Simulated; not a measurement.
# Ta2NO2 MXene monolayer in a perpendicular field, part 2 of 2

Aim: how the Ta2NO2 MXene monolayer screens a field along its normal, and what the field does to its bands. A positive field points along +c.

Plane-wave DFT, PBE-D3(BJ), built-in PAW.

So far. Step 2 (Relaxation): The lattice constant a goes from 3.155 to 3.118 Å.

**3. Atoms held, field 0**

A sawtooth potential applies the field, turning back in the middle of the vacuum. With the dipole correction the typed value is the field outside the slab. The induced dipole is small, so the SCF threshold is tight.

The cell differs from the one that the last finished run ended in (c 40.822 → 22.560 Å).

File input.yaml:

```yaml
crystal:
  lattice:
    - [3.1177014943, 0.0, 0.0]
    - [-1.5588507471, 2.7000086955, 0.0]
    - [0.0, 0.0, 22.5601267493]
  atoms:
    - { symbol: O, position: [0.3333333333, 0.6666666667, 0.3989339289] }
    - { symbol: Ta, position: [0.6666666667, 0.3333333333, 0.4471636063] }
    - { symbol: "N", position: [0.0, 0.0, 0.5] }
    - { symbol: Ta, position: [0.3333333333, 0.6666666667, 0.5528363937] }
    - { symbol: O, position: [0.6666666667, 0.3333333333, 0.6010660711] }
kpoints:
  mp_grid: { grid: [18, 18, 1] }
  band_path:
    path: [[0, 0, 0], [0.5, 0, 0], [0.33333333, 0.33333333, 0], [0, 0, 0]]
    npoints: 16
hamiltonian:
  xc: pbe
  dispersion: d3bj
scf:
  occupations: { method: fermi_dirac, width: 0.02585 }
  convergence: { dr2_threshold: 1.0e-10 }
efield:
  axis: 3
  dipole_correction: true
  ramp_position: 0.97
  ramp_width: 0.06
  amplitude: 0
output:
  dos: { projected: true, e_range: [-6, 5] }
  write_potential: true
  write_density: true
  volumetric_format: npy
  elf: true
```

Launch:

```
dft run input.yaml --threads 2 --pin off --max-ram 3072MiB --backend cpu --events-out ev --progress --plain --runs-dir out
```

Numbers of over 12 decimals in the logs are rounded to 6 here.

Log:

```text
[...]
Crystal: 5 atoms, lattice volume = 189.907 Å³
Basis set: ecut = 420 eV, 3675 PW (Γ)
Bands: 27, of which v1, the nominal top of the filled ones, is band 22 counted from 1 (21 counted from 0)
Symmetry: 6 space group operations
k-points: 37 of 324 (time reversal used)
[...]
SCF iter   1: F=—  HF=-21388.646830 eV  |F-HF|=—  |Δ(HF+E_count)|=         —  Δρ=3.14e-3  dr2=3.10e-2  ethr=1.77e-3  p=0.000 e·Å  D=1.02e-14 V/Å  ΔV_dip=-0.00 eV  dr2_dipole=9.87e-8  V_vac-E_F(+/−)=5.49/5.49 eV  ⟨swp⟩=10.2  Hψ=6146  notcnv=0
efield: sawtooth ramp at fractional position 0.9700 (set: `efield.ramp_position`, or a place that a band, a saddle search or an elastic batch's reference lends), width 0.0600; the density the first Hamiltonian is built on has a dipole p = 0.000 e·Å; the dipole correction subtracts the counter field D = 1.02e-14 V/Å, which shifts the + side's vacuum level by -0.00 eV against the − side's; the planar-averaged density in the ramp window peaks in size at 1.4e-6 e/Å³
[...]
SCF iter   2: F=—  HF=-21388.644607 eV  |F-HF|=—  |Δ(HF+E_count)|=   2.22e-3  Δρ=1.13e-3  dr2=4.73e-3  ethr=7.20e-5  p=-0.000 e·Å  D=-4.25e-5 V/Å  ΔV_dip=0.00 eV  dr2_dipole=2.29e-7  V_vac-E_F(+/−)=5.20/5.20 eV  ⟨swp⟩=4.4  Hψ=2887  notcnv=0  defer=25
[...]
SCF iter   8: F=-21388.644278 eV  HF=-21388.644278 eV  |F-HF|=1.09e-10  |Δ(HF+E_count)|=   2.07e-9  Δρ=2.53e-7  dr2=7.52e-11  ethr=1.00e-12  p=0.000 e·Å  D=3.61e-8 V/Å  ΔV_dip=-0.00 eV  dr2_dipole=5.38e-14  V_vac-E_F(+/−)=5.26/5.26 eV  ⟨swp⟩=8.2  Hψ=4780  notcnv=0
SCF 1 converged in 8 iterations: F = -21388.644278 eV  dr2 = 7.52e-11
[...]
NSCF: frozen V_eff on 49 k-points
efield: sawtooth ramp at fractional position 0.9700 (kept from the solve that this one continues, or follows in the run), width 0.0600; the density the first Hamiltonian is built on has a dipole p = 0.000 e·Å; the dipole correction subtracts the counter field D = 3.61e-8 V/Å, which shifts the + side's vacuum level by -0.00 eV against the − side's; the planar-averaged density in the ramp window peaks in size at 3.2e-6 e/Å³
[...]
SCF converged after 8 iterations
Free energy (F): -21388.644278 eV
[...]
Internal energy: -21388.641135 eV  (E = F + TS)
E sigma→0 (E₀):  -21388.642706 eV
Entropy (-TS):   -0.003143 eV (-0.629 meV/atom)
Fermi energy:    1.206554 eV
Dipole field:    D = 0.000000 V/Å  (p = 0.000000 e·Å, saw-weighted, corrected)
Work function:   Φ+ = 5.2647 eV   Φ− = 5.2647 eV
Levels:          The Fermi level and band energies are counted from a zero that moves with the ramp; work functions are not
[...]
--- Band table (eV; the first three rows and the last of 37) ---
  k-point 0: bands = [... 18 lower, -2.6346, -2.6346, -0.0356, -0.0356, 0.8165, 2.6020, 2.6020, 3.1502, ... 1 higher]
  k-point 1: bands = [... 18 lower, -2.7461, -2.7105, -0.0066, 0.1049, 0.8173, 2.6404, 2.6531, 3.1761, ... 1 higher]
  k-point 2: bands = [... 18 lower, -3.0003, -2.5489, -0.1023, 0.4459, 0.9478, 2.7712, 2.7716, 3.2474, ... 1 higher]
  k-point 36: bands = [... 18 lower, -3.6502, -3.6502, 1.2842, 1.3078, 1.3078, 3.7055, 3.8141, 3.8141, ... 1 higher]
```

Elapsed: 20 s, on 2 threads of Arm Neoverse V1, shared host; peak memory 0.52 GiB; 40 s of CPU time.

Numbers from this step:

```yaml
energy_at_zero_smearing: -21388.6427 eV
work_function_upper_face: 5.265 eV
dipole_along_the_normal: 3.74e-7 e·Å
```

Running mean over a fixed 2.7 Å (it still follows the layers) of the planar mean; the ramp of the sawtooth is left out. The electron's electrostatic potential energy less the Fermi level by z:

z (Å), electron's electrostatic potential energy less the Fermi level (eV) and a bar from the least value:
```
      3.0        5.3 ##############################
      3.5        5.3 ##############################
      4.0        5.3 ##############################
      4.5        5.3 ##############################
      5.0        5.3 ##############################
      5.5        5.3 ##############################
      6.0        5.3 ##############################
      6.5        5.2 ##############################
      7.0        5.0 ##############################
      7.5        3.8 ############################
      8.0        1.0 ########################
      8.5       -2.7 ##################
      9.0       -7.3 ###########
      9.5      -10.9 ######
     10.0      -13.3 ##
     10.5      -14.3 #
     11.0      -14.9 
     11.5      -15.0 
     12.0      -14.3 #
     12.5      -13.5 ##
     13.0      -11.2 ######
     13.5       -7.8 ###########
     14.0       -3.2 #################
     14.5        0.7 #######################
     15.0        3.5 ###########################
     15.5        5.0 ##############################
     16.0        5.2 ##############################
     16.5        5.3 ##############################
     17.0        5.3 ##############################
     17.5        5.3 ##############################
     18.0        5.3 ##############################
     18.5        5.3 ##############################
     19.0        5.3 ##############################
     19.5        5.3 ##############################
```

The density of states has structure finer than the step of the table below, so its rows give means over 0.2 eV, whole bins alone (the curve runs from -6 to 1.99 eV). Peaks (eV: height): -5.42: 12.6, -5.17: 13.0, -5.06: 11.4, -4.24: 9.86, 1.66: 7.74, 1.77: 7.24, 1.88: 8.97.

Density of states against energy, zero at the Fermi level; means over each step:

```csv
energy (eV),density of states (states/eV a cell)
-5.8,2.94
-5.6,1.74
-5.4,7.99
-5.2,7.07
-5.0,5.68
-4.8,4.61
-4.6,2.84
-4.4,2.56
-4.2,4.17
-4.0,1.07
-3.8,1.70
-3.6,0.0916
-3.4,0
-3.2,0
-3.0,0
-2.8,0
-2.6,0
-2.4,0.0163
-2.2,1.13
-2.0,1.20
-1.8,1.28
-1.6,1.37
-1.4,1.68
-1.2,1.79
-1.0,0.983
-0.8,0.928
-0.6,1.04
-0.4,1.28
-0.2,1.42
0.0,1.32
0.2,1.41
0.4,1.19
0.6,1.17
0.8,1.39
1.0,1.48
1.2,2.32
1.4,3.33
1.6,5.11
1.8,5.62
```

Projected DOS per atom over height of the atomic layer and energy from the Fermi level. Layers: O Ta N Ta O from below.

Ten even steps from '_' (0.00 states/eV) to '@' (2.49 states/eV), each cell a mean:
```
__@@::@@__
__**..**__
__--__--__
__::__::__
__..__..__
__::__::__
__..__..__
__..__..__
__::__::__
__::__::__
__..__..__
__..__..__
__________
__________
__________
__________
::__..__::
++__::__++
++..::..++
@@::..::@@
%%::__::%%
--..__..--
```
Columns: height of the atomic layer (Å) from 9 to 13.6; rows upwards: energy from the Fermi level (eV) from -5.96 to 1.96.

The electronic bands at the labelled points (eV, zero at the Fermi level):

```csv
point,band 18,band 19,band 20,band 21,band 22,band 23,band 24,band 25
Γ,-4.02,-3.84,-3.84,-1.24,-1.24,-0.39,1.40,1.40
halfway,-4.89,-4.69,-4.10,-1.88,0.32,0.51,1.61,2.36
M,-5.39,-4.51,-4.20,-2.29,1.13,1.84,1.96,2.86
halfway,-5.13,-5.06,-4.28,-1.45,1.07,1.16,1.72,2.85
K,-5.20,-4.86,-4.86,0.08,0.10,0.10,2.50,2.61
halfway,-5.23,-4.70,-4.21,-1.19,-0.68,1.52,1.83,2.00
Γ,-4.02,-3.84,-3.84,-1.24,-1.24,-0.39,1.40,1.40
```

Electrostatic potential energy in the ca plane at fractional y = 0.333, with atoms of Ta and O within 0.2 Å of it. With pseudopotentials it is smooth inside the atoms' cores, unlike the true potential.

Ten even steps from '0' (-46 eV) to '9' (7 eV), each cell a mean:
```
99999999999999999999975324688777778999999999
99999999999999999999862000478888412799999999
99999999999999999999851000378887200599999999
99999999999999999999862001478888513799999999
99999999999999999999985334788777778999999999
99999999999999999999988777887655789999999999
99999999999999999999988888887545689999999999
99999999999999999999988777887656789999999999
```
Columns run along c (16.0 Å, from fractional 0.07 to 0.78 of the cell; values clipped at the 3rd and 97th percentile), rows up along a (3.1 Å). Atoms in or near the plane, at fractional coordinates: Ta at (0.45, 0.67), O at (0.60, 0.67).

Valence density in the ca plane at fractional y = 0.333, with atoms of Ta and O within 0.2 Å of it. It is the smooth field of the valence electrons, not physical close to the nuclei.

Values in e/Å³, 5 rows by 16 columns, each cell a mean:
```
0.0 0.0 0.0 0.0 0.0 0.0 0.4 2.5 0.8 0.3 1.0 1.2 0.0 0.0 0.0 0.0
0.0 0.0 0.0 0.0 0.0 0.0 0.7 4.1 1.6 0.2 2.6 3.7 0.1 0.0 0.0 0.0
0.0 0.0 0.0 0.0 0.0 0.0 0.4 2.6 0.8 0.3 1.1 1.2 0.0 0.0 0.0 0.0
0.0 0.0 0.0 0.0 0.0 0.1 0.4 0.4 0.5 0.6 0.5 0.1 0.0 0.0 0.0 0.0
0.0 0.0 0.0 0.0 0.0 0.1 0.4 0.3 0.5 0.6 0.5 0.1 0.0 0.0 0.0 0.0
```
Columns run along c (16.0 Å, from fractional 0.12 to 0.83 of the cell), rows up along a (3.1 Å). Atoms in or near the plane, at fractional coordinates: Ta at (0.45, 0.67), O at (0.60, 0.67).

ELF in the ca plane at fractional y = 0.333, with atoms of Ta and O within 0.2 Å of it. It is the smooth field of the valence electrons, not physical close to the nuclei.

Ten even steps from '0' (0.00) to '9' (0.85), each cell a mean:
```
00000000000000000001213664233212688752000000
00000000000000000000027767423226889974100000
00000000000000000000038417522237847985200000
00000000000000000000127777423225889974100000
00000000000000000012322553233212588742000000
00000000000000000124653112563232122100000000
00000000000000000135775224664234200000000000
00000000000000000024553112453222133210000000
```
Columns run along c (16.0 Å, from fractional 0.07 to 0.78 of the cell), rows up along a (3.1 Å). Atoms in or near the plane, at fractional coordinates: Ta at (0.45, 0.67), O at (0.60, 0.67).

The work function of the upper face is 5.26 eV.

**4. Single point, field 0.1 V/Å**

Edit input.yaml of step 3 so:

```diff
@@ -27,5 +27,4 @@
   ramp_width: 0.06
-  amplitude: 0
+  amplitude: 0.1
 output:
-  dos: { projected: true, e_range: [-6, 5] }
   write_potential: true
@@ -33,2 +32 @@
   volumetric_format: npy
-  elf: true
```

Log:

```text
[...]
Crystal: 5 atoms, lattice volume = 189.907 Å³
Basis set: ecut = 420 eV, 3675 PW (Γ)
Bands: 27, of which v1, the nominal top of the filled ones, is band 22 counted from 1 (21 counted from 0)
Symmetry: 6 space group operations
k-points: 37 of 324 (time reversal used)
[...]
k-point 0: bands = [... 18 lower, -2.6348, -2.6348, -0.0358, -0.0358, 0.8163, 2.6017, 2.6017, 3.1499, ... 1 higher]
  k-point 1: bands = [... 18 lower, -2.7463, -2.7106, -0.0069, 0.1047, 0.8171, 2.6401, 2.6529, 3.1759, ... 1 higher]
  k-point 2: bands = [... 18 lower, -3.0005, -2.5490, -0.1025, 0.4457, 0.9476, 2.7710, 2.7714, 3.2472, ... 1 higher]
  k-point 36: bands = [... 18 lower, -3.6588, -3.6409, 1.2839, 1.3075, 1.3077, 3.7053, 3.8137, 3.8140, ... 1 higher]
[key lines of the parts left out:]
SCF converged after 12 iterations
Free energy (F): -21388.645564 eV
Fermi energy:    1.206311 eV
Dipole field:    D = 0.024494 V/Å  (p = 0.025706 e·Å, saw-weighted, corrected)
```

The job ended after 23 s (2 threads; peak memory 0.5 GiB).

The dipole is 0.0257 e·Å.

**5. Atoms held, field -0.1 V/Å**

Edit input.yaml of step 4 so:

```diff
@@ -27,3 +27,3 @@
   ramp_width: 0.06
-  amplitude: 0.1
+  amplitude: -0.1
 output:
```

Log:

```text
[...]
Crystal: 5 atoms, lattice volume = 189.907 Å³
Basis set: ecut = 420 eV, 3675 PW (Γ)
Bands: 27, of which v1, the nominal top of the filled ones, is band 22 counted from 1 (21 counted from 0)
Symmetry: 6 space group operations
k-points: 37 of 324 (time reversal used)
[...]
k-point 0: bands = [... 18 lower, -2.6348, -2.6348, -0.0358, -0.0358, 0.8163, 2.6017, 2.6017, 3.1499, ... 1 higher]
  k-point 1: bands = [... 18 lower, -2.7463, -2.7106, -0.0069, 0.1047, 0.8171, 2.6401, 2.6529, 3.1759, ... 1 higher]
  k-point 2: bands = [... 18 lower, -3.0005, -2.5490, -0.1025, 0.4457, 0.9476, 2.7710, 2.7714, 3.2472, ... 1 higher]
  k-point 36: bands = [... 18 lower, -3.6588, -3.6409, 1.2839, 1.3075, 1.3077, 3.7053, 3.8137, 3.8140, ... 1 higher]
[key lines of the parts left out:]
SCF converged after 12 iterations
Free energy (F): -21388.645564 eV
Fermi energy:    1.206311 eV
Dipole field:    D = -0.024495 V/Å  (p = -0.025707 e·Å, saw-weighted, corrected)
```

Elapsed: 23 s, on 2 threads; peak memory 0.5 GiB; 45 s of CPU time.

The dipole is -0.0257 e·Å.

**6. Response, atoms held**

This step: plane-wave DFT, PBE-D3(BJ), built-in PAW; response to a field along the normal, atoms held.

The dipoles give the slope, and the difference of two potentials shows where the field is screened.

Numbers from this step:

```yaml
equivalent_conductor_thickness_p_eps_0ae: 5.526 Å
distance_between_the_outer_atoms: 4.560 Å
```

The dipole of the cell by applied field:

```csv
applied field (V/Å),dipole of the cell (e·Å)
-0.1000,-0.0257
0.0000,3.7e-7
0.1000,0.0257
```

Local field over the applied field, running mean. From the potentials at -0.1 and 0.1 V/Å; running mean over 2.5 Å. Local field over applied field against z:

z (Å), local field over applied field and a bar:
```
     4.09      1.000 ##############################
     4.51      1.000 ##############################
     4.94      1.000 ##############################
     5.22      0.999 ##############################
     5.64      0.997 ##############################
     6.06      0.991 ##############################
     6.49      0.976 #############################
     6.77      0.955 #############################
     7.19      0.893 ###########################
     7.61      0.789 ########################
     8.04      0.659 ####################
     8.32      0.561 #################
     8.74      0.413 ############
     9.17      0.275 ########
     9.59      0.162 ####
     9.87      0.107 ###
    10.29      0.052 #
    10.72      0.026 
    11.14      0.020 
    11.42      0.020 
    11.84      0.026 
    12.27      0.052 #
    12.69      0.107 ###
    12.97      0.162 ####
    13.40      0.275 ########
    13.82      0.413 ############
    14.24      0.561 #################
    14.52      0.659 ####################
    14.95      0.789 ########################
    15.37      0.893 ###########################
    15.79      0.955 #############################
    16.07      0.976 #############################
    16.50      0.991 ##############################
    16.92      0.997 ##############################
    17.34      0.999 ##############################
    17.63      1.000 ##############################
    18.05      1.000 ##############################
    18.47      1.000 ##############################
```

Electrons, planar mean, per unit field. The induced electron density by z:

z (Å), induced electron density (e/Å³ per V/Å) and a bar from the least value:
```
     4.09    0.00000 ###############
     4.51    0.00000 ###############
     4.94    0.00000 ###############
     5.22    0.00000 ###############
     5.64    0.00001 ###############
     6.06    0.00003 ###############
     6.49    0.00009 ###############
     6.77    0.00019 ################
     7.19    0.00051 #################
     7.61    0.00129 ####################
     8.04    0.00277 ##########################
     8.32    0.00362 ##############################
     8.74    0.00218 ########################
     9.17    0.00219 ########################
     9.59    0.00037 #################
     9.87    0.00013 ################
    10.29    0.00034 ################
    10.72    0.00061 ##################
    11.14    0.00015 ################
    11.42   -0.00015 ##############
    11.84   -0.00061 ############
    12.27   -0.00034 ##############
    12.69   -0.00013 ##############
    12.97   -0.00037 #############
    13.40   -0.00219 ######
    13.82   -0.00218 ######
    14.24   -0.00362 
    14.52   -0.00276 ####
    14.95   -0.00129 ##########
    15.37   -0.00051 #############
    15.79   -0.00019 ##############
    16.07   -0.00009 ###############
    16.50   -0.00003 ###############
    16.92   -0.00001 ###############
    17.34    0.00000 ###############
    17.63    0.00000 ###############
    18.05    0.00000 ###############
    18.47    0.00000 ###############
```

By hand: between -0.1 and 0.1 V/Å the dipole changes by 0.05141 e·Å, a slope of 0.2571 e·Å²/V. A perfect conductor of thickness t has p = ε₀AEt, so t = 180.95 × 0.2571 / 8.418 = 5.53 Å (e/ε₀ = 180.95 V·Å, A in Å²).

The induced dipole is that of a conductor 5.53 Å thick.

**7. What came out**

| Property | Result |
| --- | --- |
| gap without field | none |
| work function, upper face | 5.26 eV |
| equivalent conductor thickness, atoms held | 5.53 Å |

The induced dipole equals that of a perfect conductor 5.53 Å thick, while the outer atoms lie 4.56 Å apart. There is no gap over 0.03 eV, with or without the field. The first relaxation ran with spin and lost its moment, and the later runs have none; other magnetic states were not tried. Spin-orbit coupling is left out, which matters for the bands of elements this heavy. The MXene's terminations sit over the metal atoms of its far layer; the site over carbon or nitrogen, which some compounds prefer, was not run.

[Logs are printed without paths, hosts, clocks, repeated set-up lines and the standing remarks that a program may print on its own settings, such as how far it seeks lower states.]

[Hosts, paths, dates, database ids (printed as entryN), source tags and the programs' standing remarks are cut or masked in the printed files.]

[Maps of the electrostatic potential energy from the program leave out the sawtooth potential of an applied field or a dipole correction, so their vacuum need not be flat; planar profiles and work functions include it.]

[The density of states shown here was stored with 400 of the rows of the run's finer table, so its peaks can read low, often by over a quarter, or be missed, and its means over a window can be off by a tenth or more.]
